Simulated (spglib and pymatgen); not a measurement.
```
Ti3AlN
1.0
    4.11701     0.00000     0.00000
    0.00000     4.11701     0.00000
    0.00000     0.00000     4.11701
Ti Al N
3 1 1
Direct
  0.50000   0.00000   0.50000
  0.00000   0.50000   0.50000
  0.50000   0.50000   0.00000
  0.00000   0.00000   0.00000
  0.50000   0.50000   0.50000
```

**Question.** Give the reciprocal lattice vectors (with 2π) and the volume of the Brillouin zone.

**Answer.** rows in 1/Å:
```
1.5262  0.0000  0.0000
0.0000  1.5262  0.0000
0.0000  0.0000  1.5262
```

Zone volume 3.555 Å⁻³.

**Question.** How many irreducible k-points remain of a Γ-centred 8×8×8 mesh, with time reversal?

**Answer.** 35 of 512.

Coordinates from mp-10675 of the Materials Project (computed, not measured). Analysis: spglib and pymatgen, 0.01 Å.
